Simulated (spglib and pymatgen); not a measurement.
The cell below is in an arbitrary setting: basis, origin, orientation and order of atoms are not standard.

```cif
data_Ag8Ho8S16
_chemical_formula_sum 'Ag8 Ho8 S16'
_space_group_name_H-M_alt 'P 1'
_space_group_IT_number 1
_cell_length_a 16.39464
_cell_length_b 14.52644
_cell_length_c 7.59830
_cell_angle_alpha 121.538
_cell_angle_beta 62.389
_cell_angle_gamma 152.398
loop_
_space_group_symop_operation_xyz
  'x, y, z'
loop_
_atom_site_label
_atom_site_type_symbol
_atom_site_fract_x
_atom_site_fract_y
_atom_site_fract_z
_atom_site_occupancy
Ag1 Ag 0.44874 0.50851 0.35832 1
Ag2 Ag 0.69334 0.12541 0.97712 1
Ag3 Ag 0.20394 0.51501 0.38212 1
Ag4 Ag 0.68734 0.49681 0.85452 1
Ag5 Ag 0.17674 0.10721 0.50152 1
Ag6 Ag 0.96004 0.64071 0.99772 1
Ag7 Ag 0.42064 0.98151 0.37792 1
Ag8 Ag 0.93194 0.11371 0.98032 1
Ho1 Ho 0.69124 0.05871 0.41722 1
Ho2 Ho 0.94114 0.06541 0.42502 1
Ho3 Ho 0.44184 0.05931 0.91842 1
Ho4 Ho 0.43954 0.55681 0.91802 1
Ho5 Ho 0.19024 0.05771 0.91922 1
Ho6 Ho 0.19044 0.56451 0.92582 1
Ho7 Ho 0.93884 0.56291 0.42502 1
Ho8 Ho 0.68944 0.56351 0.42382 1
S1 S 0.21344 0.30151 0.16252 1
S2 S 0.67104 0.76601 0.62682 1
S3 S 0.66814 0.25621 0.61702 1
S4 S 0.17044 0.81661 0.71712 1
S5 S 0.70964 0.85621 0.17842 1
S6 S 0.42104 0.31751 0.67892 1
S7 S 0.92004 0.76541 0.66662 1
S8 S 0.91844 0.32211 0.18272 1
S9 S 0.96354 0.86691 0.22792 1
S10 S 0.46064 0.85681 0.71742 1
S11 S 0.41714 0.75531 0.16272 1
S12 S 0.16724 0.32071 0.72792 1
S13 S 0.21024 0.80561 0.16632 1
S14 S 0.46224 0.30011 0.11692 1
S15 S 0.71254 0.36601 0.18242 1
S16 S 0.95964 0.30471 0.62752 1
```

Q: Reduce this cell to its standard setting and name the space group.

A: Monoclinic, point group 2, Pearson symbol mP32; the primitive cell holds 32 atoms. Sites, in one of the equivalent choices of origin:

Space group P2₁ (No. 4); a = 7.596 Å, b = 7.598 Å, c = 12.381 Å, α = γ = 90.00°, β = 90.02°

```json
[
 {"atom": "Ho", "site": "2a", "symmetry": "1", "x": "0.7485", "y": "0.4988", "z": "0.0033"},
 {"atom": "Ho", "site": "2a", "symmetry": "1", "x": "0.9999", "y": "0.2480", "z": "0.2467"},
 {"atom": "Ho", "site": "2a", "symmetry": "1", "x": "0.5009", "y": "0.2500", "z": "0.7467"},
 {"atom": "Ho", "site": "2a", "symmetry": "1", "x": "0.2492", "y": "0.4990", "z": "0.4965"},
 {"atom": "Ag", "site": "2a", "symmetry": "1", "x": "0.4970", "y": "0.2547", "z": "0.1887"},
 {"atom": "Ag", "site": "2a", "symmetry": "1", "x": "0.0136", "y": "0.2287", "z": "0.6903"},
 {"atom": "Ag", "site": "2a", "symmetry": "1", "x": "0.2303", "y": "0.4827", "z": "0.9401"},
 {"atom": "Ag", "site": "2a", "symmetry": "1", "x": "0.2584", "y": "0.0012", "z": "0.4390"},
 {"atom": "S", "site": "2a", "symmetry": "1", "x": "0.0231", "y": "0.2253", "z": "0.4673"},
 {"atom": "S", "site": "2a", "symmetry": "1", "x": "0.5193", "y": "0.2679", "z": "0.5258"},
 {"atom": "S", "site": "2a", "symmetry": "1", "x": "0.7297", "y": "0.4785", "z": "0.2246"},
 {"atom": "S", "site": "2a", "symmetry": "1", "x": "0.2719", "y": "0.0207", "z": "0.2171"},
 {"atom": "S", "site": "2a", "symmetry": "1", "x": "0.2307", "y": "0.5173", "z": "0.2757"},
 {"atom": "S", "site": "2a", "symmetry": "1", "x": "0.2268", "y": "0.4752", "z": "0.7174"},
 {"atom": "S", "site": "2a", "symmetry": "1", "x": "0.9801", "y": "0.2288", "z": "0.0254"},
 {"atom": "S", "site": "2a", "symmetry": "1", "x": "0.5222", "y": "0.7708", "z": "0.0327"}
]
```

Coordinates from mp-1199297 of the Materials Project (computed, not measured). (spglib and pymatgen; tolerance 0.01 Å.)
